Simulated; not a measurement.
**How many bands does the GW gap of Rb2GeBrCl5 (vacancy-ordered double perovskite-derived) (I4mm) need?**

Wanted: a G0W0 gap for Rb2GeBrCl5 (vacancy-ordered double perovskite-derived) (I4mm) that is converged in bands and cutoff, or an estimate of the limit.

Calculated with an electronic-structure code; G0W0 on PBE, plane waves, PAW; PAW set soft_1.

## 1. The structure

The structure is tetragonal, space group I4mm (No. 107). The conventional cell has a = 7.336 Å, b = 7.336 Å, c = 10.311 Å, α = 90.00°, β = 90.00°, γ = 90.00°. Nearest to Rb lie 10 Cl at 3.66 to 3.68 Å and 2 Br at 3.67 Å. Ge has 5 Cl at 2.33 to 2.34 Å and 1 Br at 2.51 Å nearest. Nearest to Cl lie 1 Ge at 2.34 Å and 4 Rb at 3.66 to 3.67 Å. Cl has 1 Ge at 2.33 Å and 4 Rb at 3.68 Å nearest. Br has 1 Ge at 2.51 Å and 4 Rb at 3.67 Å nearest. It derives from Rb2GeCl6. Farther neighbours and most contacts between anions are not listed.

Structure file:

```cif
data_structure
_symmetry_space_group_name_H-M 'P 1'
_symmetry_Int_Tables_number 1
_cell_length_a 7.3135
_cell_length_b 7.3135
_cell_length_c 7.3135
_cell_angle_alpha 119.798
_cell_angle_beta 119.798
_cell_angle_gamma 90.350
_cell_volume 277.44
loop_
_atom_site_label
_atom_site_type_symbol
_atom_site_fract_x
_atom_site_fract_y
_atom_site_fract_z
_atom_site_occupancy
Rb1 Rb 0.75100 0.25100 0.50000 1
Rb2 Rb 0.25100 0.75100 0.50000 1
Ge3 Ge 0.00272 0.00272 0.00000 1
Cl4 Cl 0.77636 0.77636 0.54882 1
Cl5 Cl 0.77636 0.22754 0.00000 1
Cl6 Cl 0.22754 0.77636 0.00000 1
Cl7 Cl 0.22754 0.22754 0.45118 1
Cl8 Cl 0.22856 0.22856 0.00000 1
Br9 Br 0.75892 0.75892 0.00000 1
```

The structure was relaxed with PBE. The runs that relaxed it are not among those shown.

## 2. 353 empty bands, screening to 68 eV

Now the one-shot GW correction: screening in the RPA, then the self-energy of the levels asked for. This step takes PAW set soft_1 files.

Input file input.yaml:

```yaml
crystal:
  lattice:
    - [-3.6678975632, 3.6678975632, 5.1555708821]
    - [3.6678975632, -3.6678975632, 5.1555708821]
    - [3.6678975632, 3.6678975632, -5.1555708821]
  atoms:
    - { symbol: Rb, position: [0.7510039515, 0.2510039515, 0.5] }
    - { symbol: Rb, position: [0.2510039515, 0.7510039515, 0.5] }
    - { symbol: Ge, position: [0.0027163779, 0.0027163779, 0.0] }
    - { symbol: Cl, position: [0.7763577292, 0.7763577292, 0.5488192809] }
    - { symbol: Cl, position: [0.7763577292, 0.2275384483, 0.0] }
    - { symbol: Cl, position: [0.2275384483, 0.7763577292, 0.0] }
    - { symbol: Cl, position: [0.2275384483, 0.2275384483, 0.4511807191] }
    - { symbol: Cl, position: [0.2285640894, 0.2285640894, 0.0] }
    - { symbol: Br, position: [0.7589192747, 0.7589192747, 0.0] }
kpoints:
  mp_grid: { grid: [4, 4, 4] }
hamiltonian:
  xc: pbe
  pseudopotentials: { kind: paw, paw: { folder: soft_1 } }
scf:
  occupations: { method: fixed }
gw:
  n_empty_bands: 353
  ecut_chi: 68
  qp_bands: [v3, c3]
  qp_kpoints: band_edges
  screening: { model: contour_deformation }
```

On the command line:

```bash
$ dft run input.yaml --threads 2 --pin off --max-ram 92160MiB --backend cuda --events-out ev --progress --plain --runs-dir out --devices 1 --max-vram 13GiB
```

Numbers of over 12 decimals in the logs are rounded to 6 here.

Log:

```text
GPUs: using 1 of 1 available (devices: 1).
Engine: dft, x86_64-unknown-linux-gnu
Pseudopotentials: kind: paw
Pseudopotential: Rb, paw, valence charge 9, recommended cutoff 420 eV (normal), soft_1/Rb.paw
Pseudopotential: Ge, paw, valence charge 14, recommended cutoff 420 eV (normal), soft_1/Ge.paw
Pseudopotential: Cl, paw, valence charge 7, recommended cutoff 420 eV (normal), soft_1/Cl.paw
Pseudopotential: Br, paw, valence charge 7, recommended cutoff 420 eV (normal), soft_1/Br.paw
Functional definition: PBE
  parameter kappa = 0.804
  parameter beta = 0.066725
  exchange = pbe_x(kappa = kappa, mu = beta*pi^2/3)
  correlation = pbe_c(beta = beta)
device memory: the entry about to start is reckoned to put 3.0 GiB on a device that reports 64.1 GiB free (of which the cap on the GPU budget leaves the run 13.0 GiB)
GPU FFT provider: cuFFT
GPU libraries: cuBLAS 13.8.2, cuFFT 12.4.0, cuSOLVER 12.3.4
Crystal: 9 atoms, lattice volume = 277.441 Å³
Basis set: ecut = 420 eV, 5473 PW (Γ)
Bands: 46, of which v1, the nominal top of the filled ones, is band 37 counted from 1 (36 counted from 0)
Symmetry: 8 space group operations
Space group: I4mm (ITA 107), of the structure as read, at distance tolerance 6.5e-5 Å
k-points: 13 of 64 (time reversal used)
Non-local potential: Rb, projectors of the file, l = 0: 3, l = 1: 2, l = 2: 2
Non-local potential: Ge, projectors of the file, l = 0: 2, l = 1: 2, l = 2: 3, l = 3: 1
Non-local potential: Cl, projectors of the file, l = 0: 2, l = 1: 2, l = 2: 1
Non-local potential: Br, projectors of the file, l = 0: 2, l = 1: 2, l = 2: 2
PAW form: soft (Blöchl's): semilocal exchange-correlation on the pseudo side does not see the compensation charge
PAW one-centre angular grid: Rb, 110 points (default); XC on 64 Gauss nodes
PAW one-centre angular grid: Ge, 590 points (default); XC on 64 Gauss nodes
PAW one-centre angular grid: Cl, 110 points (default); XC on 64 Gauss nodes
PAW one-centre angular grid: Br, 110 points (default); XC on 64 Gauss nodes
Initial density: superposition of atomic densities (chi_scale 0.1, normalization cell, long waves kept (reshape's long-wave potential 0.00 eV rms))
Initial wavefunctions: pseudopotential atomic-orbital guess
GPU buffer pool allocated for 125000 grid points (all kernels)
GPU transforms: local potential and band sums: pruned to the plane-wave sphere, on 50×50×50
Functional: x = pbe(κ = 0.804, μ = 0.219515), c = pbe(β = 0.066725)
SCF iter   1: F=—  HF=-19025.489855 eV  |F-HF|=—  |Δ(HF+E_count)|=         —  Δρ=4.00e-2  dr2=6.17e0  ethr=3.10e-3  ⟨swp⟩=5.7  Hψ=2309  notcnv=0  defer=82
preconditioner: auto → Resta (q_TF=auto, 2.189 Å⁻¹)  ε∞=3.1  [insulator: Δε(μ)=2.031 eV  Ē_g=12.045 eV  n_scr=58 (ndim 8)  ℏωp=17.3 eV  f_vac=0.016  ε∞_Penn≈3.1]
SCF iter   2: F=—  HF=-19023.266791 eV  |F-HF|=—  |Δ(HF+E_count)|=    2.22e0  Δρ=1.80e-2  dr2=1.57e0  ethr=3.10e-3  ⟨swp⟩=3.2  Hψ=1336  notcnv=0  defer=65
SCF iter   3: F=—  HF=-19022.487375 eV  |F-HF|=—  |Δ(HF+E_count)|=   7.79e-1  Δρ=4.83e-3  dr2=1.41e-1  ethr=2.13e-3  ⟨swp⟩=3.4  Hψ=1299  notcnv=0  defer=90
SCF iter   4: F=—  HF=-19022.440952 eV  |F-HF|=—  |Δ(HF+E_count)|=   4.64e-2  Δρ=2.37e-3  dr2=2.52e-2  ethr=1.91e-4  ⟨swp⟩=3.2  Hψ=1216  notcnv=0  defer=90
SCF iter   5: F=—  HF=-19022.434038 eV  |F-HF|=—  |Δ(HF+E_count)|=   6.91e-3  Δρ=6.10e-4  dr2=1.72e-3  ethr=3.41e-5  ⟨swp⟩=2.9  Hψ=1074  notcnv=0  defer=91
SCF iter   6: F=—  HF=-19022.434274 eV  |F-HF|=—  |Δ(HF+E_count)|=   2.36e-4  Δρ=2.52e-4  dr2=2.25e-4  ethr=2.33e-6  ⟨swp⟩=2.2  Hψ=1057  notcnv=0  defer=91
SCF iter   7: F=—  HF=-19022.434558 eV  |F-HF|=—  |Δ(HF+E_count)|=   2.84e-4  Δρ=7.49e-5  dr2=2.41e-5  ethr=3.04e-7  ⟨swp⟩=2.1  Hψ=1054  notcnv=0  defer=91
SCF iter   8: F=—  HF=-19022.434572 eV  |F-HF|=—  |Δ(HF+E_count)|=   1.34e-5  Δρ=2.13e-5  dr2=2.44e-6  ethr=3.26e-8  ⟨swp⟩=2.0  Hψ=958  notcnv=0  defer=90
SCF iter   9: F=—  HF=-19022.434576 eV  |F-HF|=—  |Δ(HF+E_count)|=   4.45e-6  Δρ=9.98e-6  dr2=5.23e-7  ethr=3.30e-9  ⟨swp⟩=2.2  Hψ=931  notcnv=0  defer=90
SCF iter  10: F=-19022.434576 eV  HF=-19022.434576 eV  |F-HF|=5.13e-8  |Δ(HF+E_count)|=   4.84e-8  Δρ=3.07e-6  dr2=3.74e-8  ethr=1.35e-10  ⟨swp⟩=18.2  Hψ=3920  notcnv=0
SCF 1 converged in 10 iterations: F = -19022.434576 eV  dr2 = 3.74e-8
  greatest PAW one-centre occupation: 0.999 electrons in one spin orbital (limit 2), on the Ge atom at site 2 (counted from 0), in its partial waves of l = 2
device memory: the entry about to start is reckoned to put 3.7 GiB (of the 3.7 GiB reckoned in all, the device holds 0.1 GiB already) on a device that reports 68.2 GiB free (of which the cap on the GPU budget leaves the run 12.9 GiB)
NSCF: frozen V_eff on 13 k-points
the band table was solved once the SCF had ended and its energy, with any forces and stress, was formed, with the checks that follow a solve (2874 applications of the Hamiltonian). They found nothing against the state; the energy, forces and stress were not computed again (output.eigenvalues in the input reference)
device memory: the entry about to start is reckoned to put 4.5 GiB on a device that reports 67.6 GiB free (of which the cap on the GPU budget leaves the run 13.0 GiB)
NSCF: frozen V_eff on 13 k-points
G₀W₀ screening: q 1/13
[... further progress lines ...]
device memory: the entry about to start is reckoned to put 1.3 GiB on a device that reports 53.6 GiB free (of which the cap on the GPU budget leaves the run 13.0 GiB)
NSCF: frozen V_eff on 1 k-points
device memory: the entry about to start is reckoned to put 1.3 GiB on a device that reports 53.6 GiB free (of which the cap on the GPU budget leaves the run 13.0 GiB)
NSCF: frozen V_eff on 1 k-points
SCF converged after 10 iterations
Free energy (F): -19022.434576 eV
Harris-Foulkes:  -19022.434576 eV  (|F-HF|=5.13e-8)
Internal energy: -19022.434576 eV  (E = F + TS)
E sigma→0 (E₀):  -19022.434576 eV
Fermi energy:    1.807665 eV
--- Per-component energies (eV) ---
  E_band       = -541.484625
  E_kinetic    = 1348.911785
  E_local      = -6036.294295  (includes V_loc(G=0)·N_el)
  E_nonlocal   = 804.856384
  E_hartree    = 2378.570281
  E_xc         = -1053.288946
  E_vxc        = -1014.031493  (∫ρ·V_xc dr)
  E_paw        = -12873.360125  (= ΣΔE_a)
  E_vpaw       = -402.071128  (= ΣTr[D̂ρ^β])
  E_aug_tail   = 0.000513  (compensation charges beyond the density's cutoff)
  E_ewald      = -3591.830172
  E_smearing   = -0.000000  (= −TS)
  E_closure    = -0.000000  (closes the sum)
  Σ components = -19022.434576   (vs F -19022.434576, Δ=0.00e0)
--- Band table (eV; the first three rows and the last of 13) ---
  k-point 0: bands = [... 33 lower, 1.3175, 1.5341, 1.8077, 1.8077, 3.4703, 7.0899, 7.7635, 7.8656, ... 5 higher]
  k-point 1: bands = [... 33 lower, 1.2074, 1.3265, 1.5226, 1.7891, 3.8990, 7.7906, 8.0192, 8.1541, ... 5 higher]
  k-point 2: bands = [... 33 lower, 1.1016, 1.1226, 1.2018, 1.7716, 4.2872, 8.2404, 8.4399, 8.6199, ... 5 higher]
  k-point 12: bands = [... 33 lower, 0.8896, 1.2511, 1.2511, 1.5183, 4.3920, 8.3486, 8.4910, 8.4910, ... 5 higher]
--- G₀W₀: contour deformation, 6 samples at zero and on the imaginary axis and 4 off it, 64 q-points, 353 empty bands' worth ---
  eigenvalues of the whole cell's RPA ε∞ on this k-mesh (on a slab, of 1 + 4πα/V) = 2.6722, 2.6722, 2.7769; static W/v taken at q = 0 is 0.369460
  bands read: the sum over 390 bands ends inside a degenerate multiplet in 1 slot, whose members it reads at an even weight; the widest, k=8: bands 390 to 391 (counted from 1) at 1/2 each
  gw.qp_kpoints: band_edges: 13 of 13 stored k-points solved, in 1 pass; an edge of the gap read off the rows below is read off those points alone
  `?` marks the rows in doubt; gw_qp.tsv's column doubts and the gw_qp event give each row's grounds
    ik  band        ε_KS         Σx   Σc(E_QP)       V_xc       Z   E_QP_lin       E_QP  E_QP is
     0    35      1.5341   -21.4358     3.1453   -17.0789  0.7693     0.2863     0.3225  root
     0    36      1.8077   -20.6906     2.8446   -16.6490  0.7754     0.5748     0.6107  root
     0    37      1.8077   -20.6906     2.8446   -16.6490  0.7754     0.5748     0.6107  root
     0    38      3.4703   -11.6065    -2.4222   -15.2390  0.8100     4.6958     4.6805  root
     0    39      7.0899    -4.3977    -3.2361    -8.2722  0.8525     7.7327     7.7284  root
     0    40      7.7635    -8.0624    -3.6009   -12.9135  0.8802     9.1398     9.0137  root ?
     1    35      1.3265   -21.0712     3.1741   -16.6501  0.7673     0.0390     0.0795  root
     1    36      1.5226   -20.2698     2.9016   -16.1363  0.7718     0.2449     0.2908  root
     1    37      1.7891   -20.6815     2.8546   -16.6283  0.7751     0.5543     0.5905  root
     1    38      3.8990   -12.3474    -2.5246   -16.1924  0.8044     5.2423     5.2193  root
     1    39      7.7906    -4.9863    -3.2802    -8.9824  0.8505     8.5178     8.5065  root
     1    40      8.0192    -8.4541    -3.7108   -13.4657  0.8180     9.3817     9.3200  root
     2    35      1.1226   -20.2861     2.6794   -16.5043  0.7691    -0.0110     0.0201  root
     2    36      1.2018   -19.8518     2.9882   -15.5795  0.7670    -0.1371    -0.0823  root
     2    37      1.7716   -20.6740     2.8641   -16.6096  0.7748     0.5348     0.5714  root
     2    38      4.2872   -12.9395    -2.6845   -17.0630  0.7988     5.7631     5.7263  root
     2    39      8.2404    -8.8556    -3.8589   -14.0854  0.7860     9.6428     9.6114  root
     2    40      8.4399    -8.6928    -3.9203   -13.9755  0.7898     9.8384     9.8023  root
     3    35      1.4350   -21.2562     3.1461   -16.8854  0.7684     0.1730     0.2103  root
     3    36      1.6749   -20.4716     2.8281   -16.4449  0.7741     0.4383     0.4763  root
     3    37      1.7036   -20.5440     2.8597   -16.4752  0.7740     0.4556     0.4945  root
     3    38      3.8161   -12.1831    -2.5034   -15.9834  0.8057     5.1341     5.1130  root
     3    39      7.5569    -6.4500    -3.3951   -10.7805  0.8514     8.5185     8.4922  root
     3    40      7.6443    -5.9246    -3.3993   -10.2503  0.8675     8.6117     8.5706  root
     4    35      1.2231   -20.8984     3.1723   -16.4690  0.7663    -0.0770    -0.0340  root
[...]
11    39      8.2482    -8.2086    -3.7776   -13.2354  0.7964     9.5280     9.4974  root
    11    40      8.4227    -8.7703    -3.9139   -14.0510  0.7849     9.8258     9.7895  root
    12    35      1.2511   -19.7794     2.9327   -15.5697  0.7677    -0.0809    -0.0260  root
    12    36      1.2511   -19.7794     2.9327   -15.5697  0.7677    -0.0809    -0.0260  root
    12    37      1.5183   -21.3908     3.1451   -17.0320  0.7691     0.2678     0.3046  root
    12    38      4.3920   -13.0044    -2.7294   -17.1902  0.7980     5.8902     5.8484  root
    12    39      8.3486    -7.4040    -3.7222   -12.3409  0.7938     9.5822     9.5633  root
    12    40      8.4910    -8.6485    -3.9570   -13.9780  0.7889     9.9031     9.8634  root
```

Run time: 33 s. Hardware: 1 × NVIDIA H100 80GB HBM3 (shared by 6 runs) with 2 threads of AMD EPYC 7R13 (Zen 3), shared host; peak memory 2.1 GiB; 44 s of CPU time.

In the SCF lines HF is the Harris–Foulkes energy and dr2 the Hartree energy of the density residual, in eV; the loop may stop once dr2 is under the threshold and the program's other checks hold. Hψ counts applications of the Hamiltonian.

Numbers from this step:

```yaml
bands_summed: 390
rpa_eps_infinity_on_this_mesh_eigenvalues: 2.672, 2.672, 2.777
plane_waves_in_the_screening_matrix: 339
q_points_in_the_mesh: 64
g0w0_gap_on_the_mesh: 4.070 eV
k_of_the_valence_top: 0, 0, 0
k_of_the_conduction_bottom: 0, 0, 0
starting_gap_on_the_mesh: 1.663 eV
z_at_the_valence_top: 0.7754
z_at_the_conduction_bottom: 0.8100
least_direct_g0w0_gap_on_the_computed_points: 4.070 eV
```

The gap on the mesh goes from 1.66 eV to 4.07 eV, a correction of +2.41 eV. Between the two edge states, bare exchange in place of the xc potential would open the gap by 7.67 eV, and correlation takes back 5.27 eV.

## 3. 1396 empty bands, screening to 170 eV

Another rung: the empty bands reach about as high as the screening cutoff, so the two stay in balance.

Edit input.yaml of step 2 so:

```diff
@@ -23,4 +23,4 @@
 gw:
-  n_empty_bands: 353
-  ecut_chi: 68
+  n_empty_bands: 1396
+  ecut_chi: 170.0
   qp_bands: [v3, c3]
```

Log:

```text
GPUs: using 1 of 1 available (devices: 1).
[...]
GPU FFT provider: cuFFT
GPU libraries: cuBLAS 13.8.2, cuFFT 12.4.0, cuSOLVER 12.3.4
Crystal: 9 atoms, lattice volume = 277.441 Å³
Basis set: ecut = 420 eV, 5473 PW (Γ)
Bands: 46, of which v1, the nominal top of the filled ones, is band 37 counted from 1 (36 counted from 0)
[... 1 set-up line left out ...]
[...]
k-points: 13 of 64 (time reversal used)
[...]
GPU buffer pool allocated for 125000 grid points (all kernels)
[...]
SCF iter   1: F=—  HF=-19025.489855 eV  |F-HF|=—  |Δ(HF+E_count)|=         —  Δρ=4.00e-2  dr2=6.17e0  ethr=3.10e-3  ⟨swp⟩=5.7  Hψ=2309  notcnv=0  defer=82
[...]
SCF iter  10: F=-19022.434576 eV  HF=-19022.434576 eV  |F-HF|=5.13e-8  |Δ(HF+E_count)|=   4.84e-8  Δρ=3.07e-6  dr2=3.74e-8  ethr=1.35e-10  ⟨swp⟩=18.2  Hψ=3920  notcnv=0
SCF 1 converged in 10 iterations: F = -19022.434576 eV  dr2 = 3.74e-8
[...]
NSCF: frozen V_eff on 13 k-points
[...]
G₀W₀ screening: q 1/13
[... further progress lines ...]
[...]
SCF converged after 10 iterations
Free energy (F): -19022.434576 eV
[...]
Internal energy: -19022.434576 eV  (E = F + TS)
E sigma→0 (E₀):  -19022.434576 eV
Fermi energy:    1.807665 eV
[...]
--- Band table (eV; the first three rows and the last of 13) ---
  k-point 0: bands = [... 33 lower, 1.3175, 1.5341, 1.8077, 1.8077, 3.4703, 7.0899, 7.7635, 7.8656, ... 5 higher]
  k-point 1: bands = [... 33 lower, 1.2074, 1.3265, 1.5226, 1.7891, 3.8990, 7.7906, 8.0192, 8.1541, ... 5 higher]
  k-point 2: bands = [... 33 lower, 1.1016, 1.1226, 1.2018, 1.7716, 4.2872, 8.2404, 8.4399, 8.6199, ... 5 higher]
  k-point 12: bands = [... 33 lower, 0.8896, 1.2511, 1.2511, 1.5183, 4.3920, 8.3486, 8.4910, 8.4910, ... 5 higher]
[...]
0    35      1.5341   -21.4358     2.7480   -17.0789  0.7641    -0.1608    -0.0747  root
     0    36      1.8077   -20.6906     2.4442   -16.6490  0.7710     0.1249     0.2102  root
     0    37      1.8077   -20.6906     2.4442   -16.6490  0.7710     0.1249     0.2102  root
     0    38      3.4703   -11.6065    -2.8526   -15.2390  0.8046     4.2549     4.2501  root
     0    39      7.0899    -4.3977    -3.3580    -8.2722  0.8518     7.6095     7.6064  root
     0    40      7.7635    -8.0624    -3.9155   -12.9135  0.8805     8.7819     8.6991  root
     1    35      1.3265   -21.0712     2.7954   -16.6501  0.7625    -0.3910    -0.2992  root
     1    36      1.5226   -20.2698     2.5249   -16.1363  0.7678    -0.1820    -0.0861  root
[...]
2    36      1.2018   -19.8518     2.6438   -15.5795  0.7635    -0.5406    -0.4267  root ?
[...]
11    35      1.2149   -19.9036     2.6385   -15.6367  0.7637    -0.5266    -0.4135  root ?
[...]
12    35      1.2511   -19.7794     2.5852   -15.5697  0.7644    -0.4870    -0.3734  root ?
    12    36      1.2511   -19.7794     2.5852   -15.5697  0.7644    -0.4870    -0.3734  root ?
    12    37      1.5183   -21.3908     2.7503   -17.0320  0.7641    -0.1774    -0.0902  root
    12    38      4.3920   -13.0044    -3.2188   -17.1902  0.7917     5.3714     5.3589  root
    12    39      8.3486    -7.4040    -4.0192   -12.3409  0.7871     9.2713     9.2663  root
    12    40      8.4910    -8.6485    -4.3100   -13.9780  0.7837     9.5261     9.5104  root
```

Elapsed: 4.2 min, on 1 × NVIDIA H100 80GB HBM3 (shared by 6 runs) with 2 threads; peak memory 8.9 GiB.

Numbers from this step:

| Item | Value |
| --- | --- |
| bands summed | 1433 |
| RPA ε∞ on this mesh (eigenvalues) | 2.660, 2.660, 2.764 |
| plane waves in the screening matrix | 1411 |
| q-points in the mesh | 64 |
| G0W0 gap on the mesh | 4.040 eV |
| k of the valence top | 0, 0, 0 |
| k of the conduction bottom | 0, 0, 0 |
| starting gap on the mesh | 1.663 eV |
| Z at the valence top | 0.7710 |
| Z at the conduction bottom | 0.8046 |
| least direct G0W0 gap on the computed points | 4.040 eV |

Against the run with 4×4×4 mesh, 353 empty bands, screening to 68 eV, PAW set soft_1 files, the gap moves by −0.03 eV.

## 4. Side by side

Times are wall times on 1 × NVIDIA H100 80GB HBM3 (shared by 6 runs) with 2 threads of AMD EPYC 7R13 (Zen 3), shared host, good to a factor of about two.

```csv
mesh,files,frequency,bands summed,cutoff (eV),start (eV),G0W0 (eV),time,host memory (GiB)
4×4×4,PAW set soft_1,contour deformation,390,68,1.663,4.070,33 s,2.1
4×4×4,PAW set soft_1,contour deformation,1433,170,1.663,4.040,4.2 min,8.9
```

The parts of the quasiparticle energy at the two band edges (eV; QP = start + Σx + Σc − Vxc):

```csv
run,edge,start,Σx,Σc,Vxc,Z,QP
390 bands,valence top,1.81,-20.69,2.84,-16.65,0.78,0.61
390 bands,conduction bottom,3.47,-11.61,-2.42,-15.24,0.81,4.68
1433 bands,valence top,1.81,-20.69,2.44,-16.65,0.77,0.21
1433 bands,conduction bottom,3.47,-11.61,-2.85,-15.24,0.80,4.25
```

## 5. What came out

- 390 bands, 68 eV: 4.070 eV
- 1433 bands, 170 eV: 4.040 eV
- estimated limit in bands and cutoff: 4.03 eV
- mesh and start: 4×4×4, PBE

In words: A line in one over the bands through the two rungs gives 4.03 eV, −0.01 eV from the top rung; with two points alone it is an unchecked estimate. The rungs stand 0.04 eV (390 bands) and 0.01 eV (1433 bands) from it. From 390 to 1433 bands the gap moves by −0.03 eV while the time grows 7.7-fold. Σc changes by −0.40 eV at the valence top and −0.43 eV at the conduction bottom, so the levels themselves move more than the gap between them. The many-body steps are scalar-relativistic: spin-orbit coupling is not in them.

[Paths, hosts, dates, memory and timing lines, banners, echoed tables and standing remarks are left out of the program output.]

[Logs are printed without paths, hosts, clocks, repeated set-up lines and the standing remarks that a program may print on its own settings, such as how far it seeks lower states.]

[Runs of the session that timed out or met a known fault of the program may be left out.]

[Cells called generated may have been cut or substituted from an entry of the Crystallography Open Database or the Materials Project.]

[Hosts, paths, dates, database ids (printed as entryN), source tags and the programs' standing remarks are cut or masked in the printed files.]
